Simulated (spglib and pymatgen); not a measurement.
```
CELL_PARAMETERS angstrom
      6.82414     0.00000     0.00000
     -3.41207     5.90988     0.00000
      0.00000     0.00000     3.95370
ATOMIC_POSITIONS crystal
  Zr 0.58626 0.58626 0.50000
  Zr 0.00000 0.41374 0.50000
  Zr 0.41374 0.00000 0.50000
  Al 0.24834 0.24834 0.00000
  Al 0.00000 0.75166 0.00000
  Al 0.75166 0.00000 0.00000
  Pt 0.66667 0.33333 0.00000
  Pt 0.33333 0.66667 0.00000
  Pt 0.00000 0.00000 0.50000
```

**Question.** Convert this structure to an XYZ file.

**Answer.** 
```xyz
9
Lattice="6.8241 0.0000 0.0000 -3.4121 5.9099 0.0000 0.0000 0.0000 3.9537" Properties=species:S:1:pos:R:3 pbc="T T T"
Zr     2.0004     3.4647     1.9768
Zr    -1.4117     2.4452     1.9768
Zr     2.8234     0.0000     1.9768
Al     0.8474     1.4677     0.0000
Al    -2.5647     4.4422     0.0000
Al     5.1294     0.0000     0.0000
Pt     3.4121     1.9700     0.0000
Pt     0.0000     3.9399     0.0000
Pt     0.0000     0.0000     1.9768
```

The structure is the DFT-relaxed one (GGA, GGA+U or r2SCAN) of Materials Project entry mp-1080760. (spglib and pymatgen; tolerance 0.01 Å.)
